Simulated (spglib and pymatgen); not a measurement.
**SrGePt: one structure**

The cell below is in an arbitrary setting: basis, origin, orientation and order of atoms are not standard.

```yaml
crystal:
  lattice:
    - [-6.63130, 0.00000, 0.00000]
    - [6.63130, 6.63130, 6.63130]
    - [-6.63130, 0.00000, -6.63130]
  atoms:
    - { symbol: Ge, position: [0.30117, 0.63417, 0.25480] }
    - { symbol: Ge, position: [0.97193, 0.30493, 0.42556] }
    - { symbol: Ge, position: [0.14269, 0.13417, 0.58404] }
    - { symbol: Ge, position: [0.47193, 0.80493, 0.75480] }
    - { symbol: Pt, position: [0.13959, 0.05338, 0.25480] }
    - { symbol: Pt, position: [0.30427, 0.55338, 0.42246] }
    - { symbol: Pt, position: [0.97193, 0.88572, 0.58714] }
    - { symbol: Pt, position: [0.47193, 0.38572, 0.75480] }
    - { symbol: Sr, position: [0.97193, 0.60261, 0.02092] }
    - { symbol: Sr, position: [0.73805, 0.83649, 0.98868] }
    - { symbol: Sr, position: [0.47193, 0.10261, 0.75480] }
    - { symbol: Sr, position: [0.70581, 0.33649, 0.25480] }
```

What is the symmetry of this crystal? Give space group, standard cell and sites.

Cubic, point group 23, Pearson symbol cP12; the primitive cell holds 12 atoms. Sites, in one of the equivalent choices of origin:

Space group P2₁3 (No. 198); a = b = c = 6.631 Å, α = β = γ = 90.00°

```
atom  site  symmetry       x       y       z
----  ----  --------  ------  ------  ------
Sr      4a       .3.  0.1331  0.1331  0.1331
Ge      4a       .3.  0.8354  0.8354  0.8354
Pt      4a       .3.  0.4162  0.4162  0.4162
```

Structure: Materials Project mp-21164, relaxed with DFT. (spglib and pymatgen; tolerance 0.01 Å.)
